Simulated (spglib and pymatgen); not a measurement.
Space group Fm-3m (No. 225); a = b = c = 10.8125 Å, α = β = γ = 90.00°

| atom | site | symmetry | x | y | z |
|---|---|---|---|---|---|
| Rb | 8c | -43m | 0.2500 | 0.2500 | 0.2500 |
| Eu | 4a | m-3m | 0.0000 | 0.0000 | 0.0000 |
| Ag | 4b | m-3m | 0.5000 | 0.5000 | 0.5000 |
| Cl | 24e | 4m.m | 0.0000 | 0.0000 | 0.2522 |

Question: Which reflections appear in the electron diffraction pattern down [001]?

Answer: one of each Friedel pair, out to 0.55 1/Å (kinematic intensities, thin crystal, no double diffraction; above 0.5 % of the strongest):

| hkl | g (1/Å) | d (Å) | I (%) |
|---|---|---|---|
| 200 | 0.185 | 5.406 | 8.0 |
| 020 | 0.185 | 5.406 | 8.0 |
| 220 | 0.262 | 3.823 | 24 |
| 2 -2 0 | 0.262 | 3.823 | 24 |
| 400 | 0.370 | 2.703 | 100 |
| 040 | 0.370 | 2.703 | 100 |
| 420 | 0.414 | 2.418 | 4.3 |
| 4 -2 0 | 0.414 | 2.418 | 4.3 |
| 240 | 0.414 | 2.418 | 4.3 |
| 2 -4 0 | 0.414 | 2.418 | 4.3 |
| 440 | 0.523 | 1.911 | 55 |
| 4 -4 0 | 0.523 | 1.911 | 55 |
| 600 | 0.555 | 1.802 | 2.7 |
| 060 | 0.555 | 1.802 | 2.7 |

The structure is the DFT-relaxed one (GGA, GGA+U or r2SCAN) of Materials Project entry mp-1111732. (spglib and pymatgen; tolerance 0.01 Å.)
